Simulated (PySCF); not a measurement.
Gas-phase reaction: CO2 + 2 SO = COS + SO3

Method: PySCF energies plus ideal-gas RRHO corrections (1 bar). The comparison is the NASA 1993 polynomial table, which mixes measured and estimated data. † marks an energy on the PBE0/def2-TZVP geometry and frequencies. MP2 freezes the core. Open shells (unrestricted): SO (multiplicity 3); the rest are closed-shell singlets. MP2 isn't extrapolated to the basis-set limit. The table's entry may be an old estimate for SO (not checked at source).

MP2/def2-TZVPP† gives ΔH°(298 K) = -181.9 kJ.

### Question
What does M06-2X/def2-TZVP† give, and where does the table lie?

### Answer
M06-2X/def2-TZVP†: -129.2 kJ. Table: -150.7 kJ.
